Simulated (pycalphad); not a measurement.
Phase fractions of Al-0.582Mg-1.147Cu (wt.%)

CALPHAD calculation (pycalphad, COST 507 light-alloy database (1999)), 1 atm. The data set is of 1999 and partly superseded. Phase fractions are per mole of atoms. Kinetics are ignored, which matters at the lower temperatures.

```json
[
 {"T (K)": "940", "liquid": "1.000", "fcc": "-", "ALCU_THETA": "-", "SPHASE": "-"},
 {"T (K)": "900", "liquid": "0.025", "fcc": "0.975", "ALCU_THETA": "-", "SPHASE": "-"},
 {"T (K)": "660", "liquid": "-", "fcc": "…", "ALCU_THETA": "-", "SPHASE": "-"},
 {"T (K)": "620", "liquid": "-", "fcc": "0.997", "ALCU_THETA": "0.003", "SPHASE": "-"},
 {"T (K)": "580", "liquid": "-", "fcc": "…", "ALCU_THETA": "…", "SPHASE": "-"},
 {"T (K)": "540", "liquid": "-", "fcc": "0.987", "ALCU_THETA": "0.004", "SPHASE": "0.008"},
 {"T (K)": "500", "liquid": "-", "fcc": "0.984", "ALCU_THETA": "0.001", "SPHASE": "0.015"},
 {"T (K)": "460", "liquid": "-", "fcc": "0.982", "ALCU_THETA": "-", "SPHASE": "0.018"},
 {"T (K)": "420", "liquid": "-", "fcc": "0.981", "ALCU_THETA": "-", "SPHASE": "0.019"},
 {"T (K)": "380", "liquid": "-", "fcc": "0.980", "ALCU_THETA": "-", "SPHASE": "0.020"}
]
```

**Question.** What belongs in the gaps?

**Answer.** 
- 660, fcc: 1.000
- 580, fcc: 0.992
- 580, ALCU_THETA: 0.008

Database names, with the compositions (at.%) that they take in these runs: ALCU_THETA: Al 67 Cu 33; SPHASE: Al 50 Mg 25 Cu 25.
